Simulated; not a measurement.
**GeSe$_{2}$ in P-3m1**

Space group P-3m1 (No. 164); a = b = 3.6303 Å, c = 6.8815 Å, α = β = 90.00°, γ = 120.00°

```json
[
 {"atom": "Ge", "site": "1a", "symmetry": "-3m.", "x": "0.0000", "y": "0.0000", "z": "0.0000"},
 {"atom": "Se", "site": "2d", "symmetry": "3m.", "x": "0.3333", "y": "0.6667", "z": "0.2204"}
]
```

All Ge atoms are moved by 0.15 Å along [110], the rest is kept.

### Question
What space group results, and how do the sites split?

### Answer
Monoclinic, point group 2 (order 2, from 12), Pearson symbol mS6. (No energy is implied.) Sites in one of the equivalent settings:

Space group C2 (No. 5); a = 6.2878 Å, b = 3.6303 Å, c = 6.8815 Å, α = β = γ = 90.00°

```tsv
atom	site	symmetry	x	y	z
Ge	2a	2	0.0000	0.0413	0.0000
Se	4c	1	0.3333	0.0000	0.2204
```

Cell and atoms are relaxed ones (PBE, not spin-polarised, no dispersion term). These elements were put into this structure type; it need not be a real phase. (spglib and pymatgen; tolerance 0.01 Å.)
